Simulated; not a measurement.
## SnGe (honeycomb monolayer): converging the G0W0 gap

Wanted: a G0W0 gap for SnGe (honeycomb monolayer) that is converged in bands and cutoff, or an estimate of the limit.

Main program and level: unnamed code; G0W0 on PBEsol, plane waves, PAW; PAW set soft_1.

## (1) The structure

The cell holds 2 atoms: 1 Sn and 1 Ge. Its edges and angles: a = 4.302 Å, b = 4.302 Å, c = 24.700 Å, α = 90.0°, β = 90.0°, γ = 120.0°. Vacuum lies along c.

The structure was relaxed with PBEsol. The runs that relaxed it are not among those shown. The Coulomb interaction is cut off across the vacuum.

## (2) 126 empty bands, screening to 27 eV

Now the one-shot GW correction: screening in the RPA, then the self-energy of the levels asked for. This step takes PAW set soft_1 files.

File input.yaml:

```yaml
crystal:
  lattice:
    - [4.3015682182, 0.0, 0.0]
    - [-2.1507841091, 3.725267353, 0.0]
    - [0.0, 0.0, 24.7]
  atoms:
    - { symbol: Sn, position: [0.3333333333, 0.6666666667, 0.484847451] }
    - { symbol: Ge, position: [0.6666666667, 0.3333333333, 0.515152549] }
  periodic: [true, true, false]
kpoints:
  mp_grid: { grid: [6, 6, 1] }
hamiltonian:
  xc: pbesol
  pseudopotentials: { kind: paw, paw: { folder: soft_1 }, xc_functional: pbe }
scf:
  occupations: { method: fixed }
gw:
  n_empty_bands: 126
  ecut_chi: 27.0
  qp_bands: [v2, c2]
  qp_kpoints: band_edges
  screening: { model: contour_deformation }
```

The run is started by

```
$ dft run input.yaml --threads 8 --pin off --max-ram 17510MiB --backend cpu --events-out ev --progress --plain --runs-dir out
```

Numbers of over 12 decimals in the logs are rounded to 6 here.

Log:

```text
Engine: dft, aarch64-unknown-linux-gnu
Pseudopotentials: kind: paw
Pseudopotential: Sn, paw, valence charge 14, recommended cutoff 420 eV (normal), soft_1/Sn.paw
Pseudopotential: Ge, paw, valence charge 14, recommended cutoff 420 eV (normal), soft_1/Ge.paw
Functional definition: PBEsol
  exchange = pbesol_x
  correlation = pbesol_c
Crystal: 2 atoms, lattice volume = 395.805 Å³
Basis set: ecut = 420 eV, 7673 PW (Γ)
Bands: 18, of which v1, the nominal top of the filled ones, is band 14 counted from 1 (13 counted from 0)
Symmetry: 6 space group operations
Space group: P3m1 (ITA 156), of the structure as read, at distance tolerance 7.3e-5 Å
k-points: 7 of 36 (time reversal used)
Non-local potential: Sn, projectors of the file, l = 0: 2, l = 1: 2, l = 2: 2, l = 3: 1
Non-local potential: Ge, projectors of the file, l = 0: 2, l = 1: 2, l = 2: 3, l = 3: 1
PAW form: soft (Blöchl's): semilocal exchange-correlation on the pseudo side does not see the compensation charge
PAW frozen core: Sn, regenerated for the run's functional, and the local potential with it (the file was generated under x = pbe(κ = 0.804, μ = 0.219515), c = pbe(β = 0.066725))
PAW frozen core: Ge, regenerated for the run's functional, and the local potential with it (the file was generated under x = pbe(κ = 0.804, μ = 0.219515), c = pbe(β = 0.066725))
PAW one-centre angular grid: Sn, 590 points (default); XC on 64 Gauss nodes
PAW one-centre angular grid: Ge, 590 points (default); XC on 64 Gauss nodes
Initial density: superposition of atomic densities (neutral atoms: chi_scale 0, normalization atom)
Initial wavefunctions: pseudopotential atomic-orbital guess
Functional: x = pbesol(κ = 0.804, μ = 0.123457), c = pbesol(β = 0.046)
iter 1 solved again at ethr=2.78e-3 eV; its pass at ethr=3.10e-3 eV (dr2=7.78e-1 eV) is discarded
SCF iter   1: F=—  HF=-10202.366146 eV  |F-HF|=—  |Δ(HF+E_count)|=         —  Δρ=1.05e-2  dr2=7.92e-1  ethr=2.78e-3  ⟨swp⟩=1.0  Hψ=828  notcnv=0  defer=10
preconditioner: auto → Resta (q_TF=auto, 1.755 Å⁻¹)  ε∞=1.4  [insulator: Δε(μ)=0.355 eV  Ē_g=8.114 eV  n_scr=30 (ndim 8)  ℏωp=5.3 eV  f_vac=0.777  ε∞_Penn≈1.4  vacuum switching on, ρ_ref=4.8e-3 e/Å³]
SCF iter   2: F=—  HF=-10202.208550 eV  |F-HF|=—  |Δ(HF+E_count)|=   1.58e-1  Δρ=5.39e-3  dr2=3.25e-1  ethr=2.78e-3  ⟨swp⟩=3.6  Hψ=198  notcnv=0  defer=14
SCF iter   3: F=—  HF=-10202.182951 eV  |F-HF|=—  |Δ(HF+E_count)|=   2.56e-2  Δρ=3.46e-3  dr2=2.15e-1  ethr=1.16e-3  ⟨swp⟩=3.9  Hψ=252  notcnv=0  defer=14
SCF iter   4: F=—  HF=-10202.148782 eV  |F-HF|=—  |Δ(HF+E_count)|=   3.42e-2  Δρ=9.31e-4  dr2=2.33e-3  ethr=7.66e-4  ⟨swp⟩=3.0  Hψ=179  notcnv=0  defer=14
SCF iter   5: F=—  HF=-10202.149001 eV  |F-HF|=—  |Δ(HF+E_count)|=   2.19e-4  Δρ=2.64e-4  dr2=2.24e-4  ethr=8.33e-6  ⟨swp⟩=3.0  Hψ=287  notcnv=0  defer=14
SCF iter   6: F=—  HF=-10202.149053 eV  |F-HF|=—  |Δ(HF+E_count)|=   5.15e-5  Δρ=8.44e-5  dr2=2.12e-5  ethr=8.01e-7  ⟨swp⟩=3.3  Hψ=300  notcnv=0  defer=14
SCF iter   7: F=—  HF=-10202.149071 eV  |F-HF|=—  |Δ(HF+E_count)|=   1.88e-5  Δρ=1.08e-5  dr2=6.36e-7  ethr=7.56e-8  ⟨swp⟩=2.3  Hψ=160  notcnv=0  defer=14
SCF iter   8: F=-10202.149072 eV  HF=-10202.149072 eV  |F-HF|=7.59e-8  |Δ(HF+E_count)|=   8.89e-7  Δρ=3.64e-6  dr2=4.93e-8  ethr=3.57e-10  ⟨swp⟩=14.6  Hψ=780  notcnv=0
SCF 1 converged in 8 iterations: F = -10202.149072 eV  dr2 = 4.93e-8
  greatest PAW one-centre occupation: 0.998 electrons in one spin orbital (limit 2), on the Ge atom at site 1 (counted from 0), in its partial waves of l = 2
NSCF: frozen V_eff on 7 k-points
G₀W₀ screening: q 1/7
[... further progress lines ...]
SCF converged after 8 iterations
Free energy (F): -10202.149072 eV
Harris-Foulkes:  -10202.149072 eV  (|F-HF|=7.59e-8)
Internal energy: -10202.149072 eV  (E = F + TS)
E sigma→0 (E₀):  -10202.149072 eV
Fermi energy:    -4.501201 eV
--- Per-component energies (eV) ---
  E_band       = -614.141972
  E_kinetic    = 259.474571
  E_local      = -27592.196597  (includes V_loc(G=0)·N_el)
  E_nonlocal   = 364.311571
  E_hartree    = 13554.450932
  E_xc         = -194.388834
  E_vxc        = -143.528174  (∫ρ·V_xc dr)
  E_paw        = -6265.946937  (= ΣΔE_a)
  E_vpaw       = -611.087208  (= ΣTr[D̂ρ^β])
  E_aug_tail   = 0.000309  (compensation charges beyond the density's cutoff)
  E_ewald      = 9670.943134
  E_core_change = 1.202777  (= ΣΔE_core)
  E_smearing   = -0.000000  (= −TS)
  E_closure    = 0.000000  (closes the sum)
  Σ components = -10202.149072   (vs F -10202.149072, Δ=0.00e0)
--- Band table (eV; the first three rows and the last of 7) ---
  k-point 0: bands = [... 10 lower, -14.8115, -7.7142, -4.7081, -4.7081, -4.0233, -2.1575, -0.7439, -0.7439]
  k-point 1: bands = [... 10 lower, -14.5397, -8.1465, -6.2086, -5.1982, -2.6424, -2.1071, -0.6548, 0.0921]
  k-point 2: bands = [... 10 lower, -13.7693, -9.9233, -6.0213, -5.8830, -3.1612, -2.4542, -0.0004, 0.9664]
  k-point 6: bands = [... 10 lower, -12.4490, -11.5689, -7.7227, -4.5012, -4.3037, -0.3604, 1.1199, 1.1798]
--- G₀W₀: contour deformation, 8 samples at zero and on the imaginary axis and 2 off it, 36 q-points, 126 empty bands' worth ---
  eigenvalues of the whole cell's RPA ε∞ on this k-mesh (on a slab, of 1 + 4πα/V) = 1.1320, 146.6503, 146.6503; static W/v taken at q = 0 is 0.146288
  gw.qp_kpoints: band_edges: 6 of 7 stored k-points solved, in 1 pass; an edge of the gap read off the rows below is read off those points alone
    valence top: of the k-points left out ik 4 came nearest to being solved in a further pass, in band 14 (counted from 1, as in the quasiparticle table): it holds the edge there only if its correction is more favourable than any solved in that band by at least 1.482 eV; those differ by 0.160 eV
    conduction bottom: of the k-points left out ik 4 came nearest to being solved in a further pass, in band 15 (counted from 1, as in the quasiparticle table): it holds the edge there only if its correction is more favourable than any solved in that band by at least 1.748 eV; those differ by 0.445 eV
  `?` marks the rows in doubt; gw_qp.tsv's column doubts and the gw_qp event give each row's grounds
    ik  band        ε_KS         Σx   Σc(E_QP)       V_xc       Z   E_QP_lin       E_QP  E_QP is
     0    13     -4.7081   -14.8337     1.4217   -13.7427  0.5890    -4.3974    -4.3774  root ?
     0    14     -4.7081   -14.8337     1.4217   -13.7427  0.5890    -4.3974    -4.3774  root ?
     0    15     -4.0233    -9.8812    -2.8961   -13.4356  0.5991    -3.4276    -3.3650  root ?
     0    16     -2.1575    -4.1987    -3.1815    -7.4093  0.5527    -2.1283    -2.1285  root ?
     1    13     -6.2086   -12.7006     1.8381   -11.0147  0.5549    -6.0618    -6.0565  root ?
     1    14     -5.1982   -14.6008     1.5740   -13.3189  0.5766    -4.9229    -4.9061  root ?
     1    15     -2.6424    -8.8211    -3.2409   -12.6307  0.5914    -2.1448    -2.0738  root ?
     1    16     -2.1071    -5.3620    -3.4446    -8.9211  0.5342    -1.9884    -1.9927  root ?
     2    13     -6.0213   -11.9678     1.6726   -10.4465  0.4982    -5.8782    -5.8699  root ?
     2    14     -5.8830   -14.5260     1.8986   -12.8817  0.5532    -5.6436    -5.6286  root ?
     2    15     -3.1612    -7.8043    -3.2432   -11.3311  0.5606    -2.8300    -2.8776  root ?
     2    16     -2.4542    -6.8878    -3.6134   -10.7531  0.5835    -2.1689    -2.2023  root ?
     3    13     -6.1515   -14.5233     2.0336   -12.7340  0.5484    -5.9210    -5.9071  root ?
     3    14     -5.4868   -11.9320     1.1237   -11.0130  0.5524    -5.2935    -5.2820  root ?
     3    15     -3.7556    -7.4634    -2.7407   -10.4179  0.5659    -3.5198    -3.5418  root ?
     3    16     -2.8314    -7.3736    -3.4647   -11.1283  0.5841    -2.4940    -2.5413  root ?
     5    13     -7.0405   -14.0129     2.3400   -11.8876  0.5389    -6.8346    -6.8258  root ?
     5    14     -5.3260   -11.5068     1.0043   -10.6730  0.5456    -5.1634    -5.1555  root ?
     5    15     -3.5540    -7.8652    -2.8021   -10.9030  0.5532    -3.2894    -3.3183  root ?
     5    16     -1.2976    -7.6816    -3.9439   -11.9675  0.5891    -0.8654    -0.9555  root ?
     6    13     -7.7227   -13.8866     2.7379   -11.3481  0.4764    -7.5347    -7.5234  root ?
     6    14     -4.5012   -11.0926     0.2923   -11.0152  0.5679    -4.2963    -4.2863  root ?
     6    15     -4.3037    -8.3449    -2.1649   -10.7467  0.5721    -4.0486    -4.0666  root ?
     6    16     -0.3604    -3.9164    -3.5836    -7.5418  0.6119    -0.3184    -0.3187  root
```

Run time: 15 s. Hardware: 8 threads of Arm Neoverse V2, shared host; peak memory 1.9 GiB; 1.8 min of CPU time.

In the SCF lines HF is the Harris–Foulkes energy and dr2 the Hartree energy of the density residual, in eV; the loop may stop once dr2 is under the threshold and the program's other checks hold. Hψ counts applications of the Hamiltonian.

Numbers from this step:

| Quantity | Value |
| --- | --- |
| bands summed | 140 |
| plane waves in the screening matrix | 123 |
| q-points in the mesh | 36 |
| G0W0 gap on the mesh | 0.2196 eV |
| k of the valence top | 0.3333, 0.3333, 0 |
| k of the conduction bottom | 0.3333, 0.3333, 0 |
| starting gap on the mesh | 0.1975 eV |
| Z at the valence top | 0.5679 |
| Z at the conduction bottom | 0.5721 |
| least direct G0W0 gap on the computed points | 0.2196 eV |

The gap on the mesh goes from 0.20 eV to 0.22 eV, a correction of +0.02 eV. The program marks an edge row as in doubt. Between the two edge states, bare exchange in place of the xc potential would open the gap by 2.48 eV, and correlation takes back 2.46 eV.

## (3) 356 empty bands, screening to 54 eV

Another rung: the empty bands reach about as high as the screening cutoff, so the two stay in balance.

Changes to input.yaml since step 2:

```diff
@@ -17,4 +17,4 @@
 gw:
-  n_empty_bands: 126
-  ecut_chi: 27.0
+  n_empty_bands: 356
+  ecut_chi: 54.0
   qp_bands: [v2, c2]
```

Log:

```text
[...]
Crystal: 2 atoms, lattice volume = 395.805 Å³
Basis set: ecut = 420 eV, 7673 PW (Γ)
Bands: 18, of which v1, the nominal top of the filled ones, is band 14 counted from 1 (13 counted from 0)
[... 1 set-up line left out ...]
[...]
k-points: 7 of 36 (time reversal used)
[...]
SCF iter   8: F=-10202.149072 eV  HF=-10202.149072 eV  |F-HF|=7.59e-8  |Δ(HF+E_count)|=   8.89e-7  Δρ=3.64e-6  dr2=4.93e-8  ethr=3.57e-10  ⟨swp⟩=14.6  Hψ=780  notcnv=0
SCF 1 converged in 8 iterations: F = -10202.149072 eV  dr2 = 4.93e-8
[...]
NSCF: frozen V_eff on 7 k-points
G₀W₀ screening: q 1/7
[... further progress lines ...]
SCF converged after 8 iterations
Free energy (F): -10202.149072 eV
[...]
Internal energy: -10202.149072 eV  (E = F + TS)
E sigma→0 (E₀):  -10202.149072 eV
Fermi energy:    -4.501201 eV
[...]
--- Band table (eV; the first three rows and the last of 7) ---
  k-point 0: bands = [... 10 lower, -14.8115, -7.7142, -4.7081, -4.7081, -4.0233, -2.1575, -0.7439, -0.7439]
  k-point 1: bands = [... 10 lower, -14.5397, -8.1465, -6.2086, -5.1982, -2.6424, -2.1071, -0.6548, 0.0921]
  k-point 2: bands = [... 10 lower, -13.7693, -9.9233, -6.0213, -5.8830, -3.1612, -2.4542, -0.0004, 0.9664]
  k-point 6: bands = [... 10 lower, -12.4490, -11.5689, -7.7227, -4.5012, -4.3037, -0.3604, 1.1199, 1.1798]
[...]
0    13     -4.7081   -14.8337     1.0980   -13.7427  0.5838    -4.7012    -4.7012  root ?
     0    14     -4.7081   -14.8337     1.0980   -13.7427  0.5838    -4.7012    -4.7012  root ?
     0    15     -4.0233    -9.8812    -3.2628   -13.4356  0.5942    -3.6881    -3.7317  root ?
     0    16     -2.1575    -4.1987    -3.3019    -7.4093  0.5475    -2.2452    -2.2488  root ?
     1    13     -6.2086   -12.7006     1.6345   -11.0147  0.5558    -6.2606    -6.2601  root ?
     1    14     -5.1982   -14.6008     1.2738   -13.3189  0.5717    -5.2062    -5.2062  root ?
     1    15     -2.6424    -8.8211    -3.5873   -12.6307  0.5867    -2.3983    -2.4202  root ?
     1    16     -2.1071    -5.3620    -3.5961    -8.9211  0.5361    -2.1434    -2.1441  root ?
[...]
5    16     -1.2976    -7.6816    -4.1071   -11.9675  0.5861    -1.1054    -1.1188  root ?
     6    13     -7.7227   -13.8866     2.5533   -11.3481  0.4770    -7.7082    -7.7080  root ?
     6    14     -4.5012   -11.0926     0.0742   -11.0152  0.5621    -4.5044    -4.5044  root ?
     6    15     -4.3037    -8.3449    -2.3644   -10.7467  0.5681    -4.2660    -4.2662  root ?
     6    16     -0.3604    -3.9164    -3.6938    -7.5418  0.6017    -0.4270    -0.4289  root
```

It took 79 s on 8 threads; peak memory 5.7 GiB.

This step gave:

```
bands summed                                 : 370
plane waves in the screening matrix          : 383
q-points in the mesh                         : 36
G0W0 gap on the mesh                         : 0.2382 eV
k of the valence top                         : 0.3333, 0.3333, 0
k of the conduction bottom                   : 0.3333, 0.3333, 0
starting gap on the mesh                     : 0.1975 eV
Z at the valence top                         : 0.5621
Z at the conduction bottom                   : 0.5681
least direct G0W0 gap on the computed points : 0.2382 eV
```

Against the run with 6×6×1 mesh, 126 empty bands, screening to 27 eV, PAW set soft_1 files, the gap moves by +0.019 eV.

## (4) 767 empty bands, screening to 90 eV

Changes to input.yaml since step 3:

```diff
@@ -16,5 +16,6 @@
   occupations: { method: fixed }
+  convergence: { dr2_threshold: 1.0e-10 }
 gw:
-  n_empty_bands: 356
-  ecut_chi: 54.0
+  n_empty_bands: 767
+  ecut_chi: 90.0
   qp_bands: [v2, c2]
```

Log:

```text
[...]
Crystal: 2 atoms, lattice volume = 395.805 Å³
Basis set: ecut = 420 eV, 7673 PW (Γ)
Bands: 18, of which v1, the nominal top of the filled ones, is band 14 counted from 1 (13 counted from 0)
[... 1 set-up line left out ...]
[...]
k-points: 7 of 36 (time reversal used)
[...]
1    16     -2.1066    -5.3620    -3.6948    -8.9210  0.5444    -2.2375    -2.2424  root ?
[...]
6    13     -7.7222   -13.8866     2.4474   -11.3481  0.4784    -7.8159    -7.8134  root ?
     6    14     -4.5008   -11.0925    -0.0472   -11.0152  0.5612    -4.6305    -4.6253  root ?
     6    15     -4.3032    -8.3448    -2.4864   -10.7467  0.5675    -4.3855    -4.3877  root ?
     6    16     -0.3598    -3.9166    -3.7486    -7.5417  0.5970    -0.4781    -0.4833  root ?
[key lines of the parts left out:]
SCF converged after 10 iterations
Free energy (F): -10202.149072 eV
Fermi energy:    -4.500768 eV
```

Run time: 6.4 min. Hardware: 8 threads; peak memory 14 GiB; 50 min of CPU time.

This step gave:

```yaml
bands_summed: 781
plane_waves_in_the_screening_matrix: 777
g0w0_gap_on_the_mesh: 0.2376 eV
k_of_the_valence_top: 0.3333, 0.3333, 0
k_of_the_conduction_bottom: 0.3333, 0.3333, 0
starting_gap_on_the_mesh: 0.1975 eV
least_direct_g0w0_gap_on_the_computed_points: 0.2376 eV
```

Against the run with 6×6×1 mesh, 356 empty bands, screening to 54 eV, PAW set soft_1 files, the gap moves by −0.001 eV.

## (5) Changing the k mesh: 3×3×1 mesh, 356 empty bands, screening to 54 eV, PAW set soft_1 files

A second mesh at equal bands and cutoff isolates the sampling error. Bands and cutoff differ from the step before, so it is read against an earlier run that matches them.

Changes to input.yaml since step 4:

```diff
@@ -10,3 +10,3 @@
 kpoints:
-  mp_grid: { grid: [6, 6, 1] }
+  mp_grid: { grid: [3, 3, 1] }
 hamiltonian:
@@ -16,6 +16,5 @@
   occupations: { method: fixed }
-  convergence: { dr2_threshold: 1.0e-10 }
 gw:
-  n_empty_bands: 767
-  ecut_chi: 90.0
+  n_empty_bands: 356
+  ecut_chi: 54.0
   qp_bands: [v2, c2]
```

Log:

```text
[...]
Crystal: 2 atoms, lattice volume = 395.805 Å³
Basis set: ecut = 420 eV, 7673 PW (Γ)
Bands: 18, of which v1, the nominal top of the filled ones, is band 14 counted from 1 (13 counted from 0)
[... 1 set-up line left out ...]
[...]
k-points: 3 of 9 (time reversal used)
[...]
1    16     -2.3759    -6.7500    -4.0088   -10.7132  0.6373    -2.4213    -2.4215  root
     2    13     -7.6242   -13.7387     2.5680   -11.3204  0.5834    -7.4730    -7.4744  root ?
     2    14     -4.3467   -11.8231     0.8661   -11.0115  0.6230    -4.2933    -4.2924  root
     2    15     -4.2929    -7.5540    -3.1362   -10.6781  0.6325    -4.3047    -4.3051  root
     2    16     -0.3040    -3.8687    -3.8689    -7.4639  0.8012    -0.5756    -0.5777  root
[key lines of the parts left out:]
SCF converged after 10 iterations
Free energy (F): -10201.677177 eV
Fermi energy:    -4.346744 eV
```

Run time: 22 s. Hardware: 8 threads; peak memory 2.6 GiB; 2.4 min of CPU time.

Numbers from this step:

```yaml
bands_summed: 370
plane_waves_in_the_screening_matrix: 383
g0w0_gap_on_the_mesh: -0.01272 eV
k_of_the_valence_top: 0.3333, 0.3333, 0
k_of_the_conduction_bottom: 0.3333, 0.3333, 0
starting_gap_on_the_mesh: 0.05382 eV
least_direct_g0w0_gap_on_the_computed_points: -0.01272 eV
```

Against the run with 6×6×1 mesh, 356 empty bands, screening to 54 eV, PAW set soft_1 files, the gap moves by −0.25 eV, while the start moved by −0.14 eV.

## (6) Convergence and cost

Times are wall times on 8 threads of Arm Neoverse V2, shared host, good to a factor of about two.

| mesh | files | frequency | bands summed | cutoff (eV) | start (eV) | G0W0 (eV) | time | host memory (GiB) |
| --- | --- | --- | --- | --- | --- | --- | --- | --- |
| 6×6×1 | PAW set soft_1 | contour deformation | 140 | 27 | 0.198 | 0.220 | 15 s | 1.9 |
| 6×6×1 | PAW set soft_1 | contour deformation | 370 | 54 | 0.198 | 0.238 | 79 s | 5.7 |
| 6×6×1 | PAW set soft_1 | contour deformation | 781 | 90 | 0.198 | 0.238 | 6.4 min | 14 |
| 3×3×1 | PAW set soft_1 | contour deformation | 370 | 54 | 0.054 | -0.013 | 22 s | 2.6 |

How the two edges are built up, in eV (the quasiparticle level is the starting level plus Σx plus Σc less Vxc):

| run | edge | start | Σx | Σc | Vxc | Z | QP |
| --- | --- | --- | --- | --- | --- | --- | --- |
| 140 bands | valence top | -4.50 | -11.09 | 0.29 | -11.02 | 0.57 | -4.29 |
| 140 bands | conduction bottom | -4.30 | -8.34 | -2.16 | -10.75 | 0.57 | -4.07 |
| 370 bands | valence top | -4.50 | -11.09 | 0.07 | -11.02 | 0.56 | -4.50 |
| 370 bands | conduction bottom | -4.30 | -8.34 | -2.36 | -10.75 | 0.57 | -4.27 |
| 781 bands | valence top | -4.50 | -11.09 | -0.05 | -11.02 | 0.56 | -4.63 |
| 781 bands | conduction bottom | -4.30 | -8.34 | -2.49 | -10.75 | 0.57 | -4.39 |

## (7) Summary of results

* 140 bands, 27 eV: 0.220 eV
* 370 bands, 54 eV: 0.238 eV
* 781 bands, 90 eV: 0.238 eV
* mesh and start: 6×6×1, PBEsol

**Reading.** From 140 to 781 bands the gap moves by +0.02 eV while the time grows 26-fold. Σc changes by −0.34 eV at the valence top and −0.32 eV at the conduction bottom, so the levels themselves move more than the gap between them. On the 3×3×1 mesh in place of 6×6×1 the gap differs by −0.25 eV, of which −0.14 eV is already in the start. The mesh in the plane is coarse for a sheet; gap and any exciton binding can still move on denser ones. The many-body steps are scalar-relativistic: spin-orbit coupling is not in them. The program marks a band-edge row as in doubt, so the gap is less sure than its digits.

[Paths, hosts, dates, memory and timing lines, banners, echoed tables and standing remarks are left out of the program output.]

[Logs are printed without paths, hosts, clocks, repeated set-up lines and the standing remarks that a program may print on its own settings, such as how far it seeks lower states.]

[Runs of the session that timed out or met a known fault of the program may be left out.]

[Cells called generated may have been cut or substituted from an entry of the Crystallography Open Database or the Materials Project.]

[Hosts, paths, dates, database ids (printed as entryN), source tags and the programs' standing remarks are cut or masked in the printed files.]
